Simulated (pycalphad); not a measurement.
CALPHAD calculation (pycalphad, COST 507 light-alloy database (1999)), 1 atm. The data set is of 1999 and partly superseded. Amounts are mole fractions of atoms. Diffusion is slow at the low end, where real alloys seldom reach equilibrium.

Task: Give the equilibrium state of Al-0.4099Mg-17.77Mn (wt.%) at 777 °C.

Result: 
```
T = 1050.00 K, P = 101325 Pa, N = 1 mol of atoms
G = -53392 J/mol, H = 20321 J/mol, S = 70.20 J/(mol K)  (SER reference)
chemical potentials (J/mol): Al -46917, Mg -92702, Mn -112048
phase             fraction      x(Al)      x(Mg)      x(Mn)
LIQUID              0.6459     0.9534     0.0077     0.0388
AL4MN               0.3541     0.8000       none     0.2000
```

Task: Give the equilibrium state of Al-0.4099Mg-17.77Mn (wt.%) at 102 °C.

Result: AL12MN, fraction 0.684, with no Mg, 14.5 Mn wt.%; AL6MN, fraction 0.303, with no Mg, 25.3 Mn wt.%; ALMG_BETA, fraction 0.013, with 36.4 Mg, no Mn wt.%.

Database names, with the compositions (at.%) that they take in these runs: AL4MN: Al 80 Mn 20; AL6MN: Al 86 Mn 14; AL12MN: Al 92 Mn 8; ALMG_BETA: Al 61 Mg 39. An entry "none" or "no" means that the model of the phase leaves that element out.
